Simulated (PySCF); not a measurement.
Gas-phase reaction: Si2H6 → 2 SiH2 + H2

Energies from PySCF, thermal terms from the rigid-rotor harmonic-oscillator model, ideal gas at 1 bar. † marks an energy on the PBE0/def2-TZVP geometry and frequencies; other levels use their own. 6-31G* has spherical d functions here. All species are closed-shell singlets. B3LYP is the form with VWN-RPA correlation. The harmonic model lacks anharmonicity and excited electronic states, which grow with temperature; levels with a mode under 35 cm⁻¹ are left out. Internal rotation in Si2H6 is treated as a harmonic vibration of one conformer, which makes the entropy rough.

| level | ΔE electronic, kJ | ΔH°(298 K), kJ | ΔS°(298 K), J/K | ΔG°(2500 K), kJ |
|---|---|---|---|---|
| B3LYP/6-31G* | 475 | 447 | 272 | -210 |
| BLYP/def2-TZVP† | 449 | 421 | 271 | -232 |
| PBE/def2-SVP | 511 | 484 | 271 | -166 |
| PBE/def2-TZVP† | 502 | 474 | 271 | -180 |
| PBE0/def2-QZVP† | 519 | 492 | 271 | -162 |
| PBE0/def2-TZVP | 519 | 492 | 271 | -162 |
ΔH° is lowest at BLYP/def2-TZVP† and highest at PBE0/def2-TZVP. No reference value is set beside these.
